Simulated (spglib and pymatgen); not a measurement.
Space group P2₁/c (No. 14); a = 7.936 Å, b = 9.846 Å, c = 20.257 Å, α = γ = 90.00°, β = 102.91°

```tsv
atom	site	symmetry	x	y	z
Cs	4e	1	0.1579	0.5604	0.2385
Cs	4e	1	0.9142	0.1992	0.0419
Cs	4e	1	0.3834	0.2106	0.4143
Ge	4e	1	0.4252	0.2908	0.1294
As	4e	1	0.6710	0.4584	0.2996
Se	4e	1	0.4816	0.0960	0.0723
Se	4e	1	0.2969	0.2060	0.2224
Se	4e	1	0.2497	0.4598	0.0694
Se	4e	1	0.7108	0.3861	0.1845
Se	4e	1	0.0607	0.8839	0.1366
```

Q: Expand the sites to the full conventional cell.

A: 40 atoms, in fractional coordinates:

```
atom       x       y       z
----  ------  ------  ------
Cs    0.1579  0.5604  0.2385
Cs    0.1579  0.9396  0.7385
Cs    0.8421  0.0604  0.2615
Cs    0.8421  0.4396  0.7615
Cs    0.0858  0.6992  0.4581
Cs    0.0858  0.8008  0.9581
Cs    0.9142  0.1992  0.0419
Cs    0.9142  0.3008  0.5419
Cs    0.3834  0.2106  0.4143
Cs    0.3834  0.2894  0.9143
Cs    0.6166  0.7106  0.0857
Cs    0.6166  0.7894  0.5857
Ge    0.4252  0.2092  0.6294
Ge    0.4252  0.2908  0.1294
Ge    0.5748  0.7092  0.8706
Ge    0.5748  0.7908  0.3706
As    0.3290  0.5417  0.7004
As    0.3290  0.9583  0.2004
As    0.6710  0.0417  0.7996
As    0.6710  0.4583  0.2996
Se    0.4816  0.0960  0.0723
Se    0.4816  0.4040  0.5723
Se    0.5184  0.5960  0.4277
Se    0.5184  0.9040  0.9277
Se    0.2969  0.2060  0.2224
Se    0.2969  0.2940  0.7224
Se    0.7031  0.7060  0.2776
Se    0.7031  0.7940  0.7776
Se    0.2497  0.0402  0.5694
Se    0.2497  0.4598  0.0694
Se    0.7503  0.5402  0.9306
Se    0.7503  0.9598  0.4306
Se    0.2892  0.6139  0.8155
Se    0.2892  0.8861  0.3155
Se    0.7108  0.1139  0.6845
Se    0.7108  0.3861  0.1845
Se    0.0607  0.6161  0.6366
Se    0.0607  0.8839  0.1366
Se    0.9393  0.1161  0.8634
Se    0.9393  0.3839  0.3634
```

Coordinates from mp-582708 of the Materials Project (computed, not measured). By spglib and pymatgen, symprec 0.01 Å.
